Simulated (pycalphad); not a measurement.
All values are pycalphad results on the COST 507 light-alloy database (1999) (1 atm), not direct measurements. The data set is of 1999 and partly superseded. Phase fractions are per mole of atoms.

Task: Give the equilibrium state of Zn-17.82Cr (at.%) at 637 °C.

Result: 
```
T = 910.00 K, P = 101325 Pa, N = 1 mol of atoms
G = -47746 J/mol, H = 23891 J/mol, S = 78.72 J/(mol K)  (SER reference)
chemical potentials (J/mol): Zn -51209, Cr -31778
phase             fraction      x(Zn)      x(Cr)
LIQUID              0.8318     0.9879     0.0121
BCC_A2              0.1682   4.45e-05     1.0000
```

Task: Give the equilibrium state of Zn-17.82Cr (at.%) at 437 °C.

Result: 
```
T = 710.00 K, P = 101325 Pa, N = 1 mol of atoms
G = -33250 J/mol, H = 10591 J/mol, S = 61.75 J/(mol K)  (SER reference)
chemical potentials (J/mol): Zn -35721, Cr -21851
phase             fraction      x(Zn)      x(Cr)
CRZN13              0.8850     0.9286     0.0714
BCC_A2              0.1150   4.84e-05     1.0000
```

Database names, with the compositions (at.%) that they take in these runs: CRZN13: Zn 93 Cr 7. BCC_A2 is bcc.
